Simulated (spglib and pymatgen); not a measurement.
```
CELL_PARAMETERS angstrom
      2.11912     1.22348     8.43268
     -2.11912     1.22348     8.43268
      0.00000    -2.44695     8.43268
ATOMIC_POSITIONS crystal
  Na 0.00000 0.00000 0.00000
  Cu 0.85670 0.85670 0.85670
  Cu 0.14330 0.14330 0.14330
  Cu 0.54983 0.54983 0.54983
  Cu 0.45017 0.45017 0.45017
  Sb 0.75135 0.75135 0.75135
  Sb 0.24865 0.24865 0.24865
```

Problem. Determine the space group and list the independent atoms.

Solution. Trigonal, point group -3m, Pearson symbol hR7; the primitive cell holds 7 atoms. Sites, in one of the equivalent choices of origin:

Space group R-3m, hexagonal axes (No. 166); a = 4.2382 Å, b = 4.2382 Å, c = 25.2980 Å, α = 90.00°, β = 90.00°, γ = 120.00°

```json
[
 {"atom": "Na", "site": "3a", "symmetry": "-3m", "x": "0.0000", "y": "0.0000", "z": "0.0000"},
 {"atom": "Cu", "site": "6c", "symmetry": "3m", "x": "0.0000", "y": "0.0000", "z": "0.1433"},
 {"atom": "Cu", "site": "6c", "symmetry": "3m", "x": "0.0000", "y": "0.0000", "z": "0.4502"},
 {"atom": "Sb", "site": "6c", "symmetry": "3m", "x": "0.0000", "y": "0.0000", "z": "0.2487"}
]
```

The structure is the DFT-relaxed one (GGA, GGA+U or r2SCAN) of Materials Project entry mp-8607. (spglib and pymatgen; tolerance 0.01 Å.)
